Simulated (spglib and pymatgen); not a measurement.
Space group Fm-3m (No. 225); a = b = c = 8.8245 Å, α = β = γ = 90.00°

| atom | site | symmetry | x | y | z |
|---|---|---|---|---|---|
| Na | 4b | m-3m | 0.5000 | 0.5000 | 0.5000 |
| Tl | 8c | -43m | 0.2500 | 0.2500 | 0.2500 |
| Mo | 4a | m-3m | 0.0000 | 0.0000 | 0.0000 |
| F | 24e | 4m.m | 0.0000 | 0.0000 | 0.2386 |

### Question
Decompose the zone-centre vibrations into irreducible representations and say which are IR or Raman active.

### Answer
Point group m-3m, 10 atoms in the primitive cell, 30 modes. Γ = A1g + Eg + T1g + 2T2g + 5T1u + T2u. Acoustic: T1u. IR active: 4T1u. Raman active: A1g + Eg + 2T2g. Silent: T1g + T2u. (Labels as in phonopy's character tables, standard setting.)

The structure is the DFT-relaxed one (GGA, GGA+U or r2SCAN) of Materials Project entry mp-555970. Worked out with spglib and pymatgen to 0.01 Å.
